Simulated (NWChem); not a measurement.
|  | SMILES | formula | geometry optimised at |
|---|---|---|---|
| A | C=COC | C3H6O | PBE0/def2-SVP |
| B | CO[Si]C | C2H6OSi, singlet | B3LYP/6-31G* (spherical d) |
| C | C[S][Cd][Cl] | CH3CdClS | PBE0/def2-SVP |
| D | C#CS(=O)(=O)O | C2H2O3S | PBE0/def2-SVP |

Task: Rank by lowest singlet excitation energy, lowest first, as NWChem gives it at PBE0/def2-SVP, TDA; def2 core potentials past Kr. Flexible species stand in one conformer each, which need not be the lowest.

Result: B (3.63 eV), C (3.94 eV), D (5.97 eV), A (7.13 eV)
